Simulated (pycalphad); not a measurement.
CALPHAD calculation (pycalphad, COST 507 light-alloy database (1999)), 1 atm. The database dates from 1999; later assessments differ in places, in temperatures and in the compounds included. Amounts are mole fractions of atoms.

Problem. Give the equilibrium state of Al-73.07Ta (wt.%) at 1475 K.

Solution. AL3M_D022, fraction 0.747, with 69.1 Ta wt.%; AL3TA2_L, fraction 0.253, with 81.7 Ta wt.%.

Problem. Give the equilibrium state of Al-73.07Ta (wt.%) at 1700 K.

Solution. AL3M_D022, fraction 0.747, with 69.1 Ta wt.%; AL3TA2_H, fraction 0.253, with 81.7 Ta wt.%.

Database names, with the compositions (at.%) that they take in these runs: AL3M_D022: Al 75 Ta 25; AL3TA2_H: Al 60 Ta 40; AL3TA2_L: Al 60 Ta 40.
